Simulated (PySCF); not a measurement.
Gas-phase reaction: 2 InCl3.NH3 = 2 InCl + 2 Cl2 + N2 + 3 H2

Computed with PySCF and rigid-rotor harmonic-oscillator thermochemistry at 1 bar. † marks an energy on the PBE0/def2-TZVP geometry and frequencies; other levels use their own. MP2 and CCSD(T) freeze the core. All species are closed-shell singlets. B3LYP is the form with VWN-RPA correlation. In: scalar-relativistic def2 core potential, no spin-orbit coupling. Adducts (InCl3.NH3) have no counterpoise correction, and HF, PBE, BLYP, B3LYP and PBE0 lack dispersion. InCl3.NH3: computed as isolated molecules; such fragments, hydroxides, amides, oligomers or adducts are transient or little studied in the gas. MP2 isn't extrapolated to the basis-set limit; its ΔH°(298 K) is 1051.5 kJ in def2-SVP and 958.7 kJ in def2-TZVPP. CCSD(T) isn't extrapolated to the basis-set limit. The harmonic model lacks anharmonicity and excited electronic states, which grow with temperature; levels with a mode under 35 cm⁻¹ are left out. Soft modes under 120 cm⁻¹ make the harmonic entropy rough for InCl3.NH3.

```tsv
level	ΔE electronic, kJ	ΔH°(298 K), kJ	ΔS°(298 K), J/K	ΔG°(1400 K), kJ
B3LYP/def2-TZVP†	901	806	708	-179
CCSD(T)/def2-SVP†	1074	978	708	-6
MP2/def2-SVP†	1147	1052	708	67
MP2/def2-TZVPP†	1054	959	708	-26
PBE0/def2-QZVP†	1034	939	708	-45
PBE0/def2-SVP†	1114	1019	708	34
PBE0/def2-TZVP	1029	934	708	-51
r2SCAN/def2-TZVP†	1051	956	708	-29
ωB97X-V/def2-TZVP†	1062	967	708	-17
```
ΔH° is lowest at B3LYP/def2-TZVP† and highest at MP2/def2-SVP†. No reference value is set beside these.
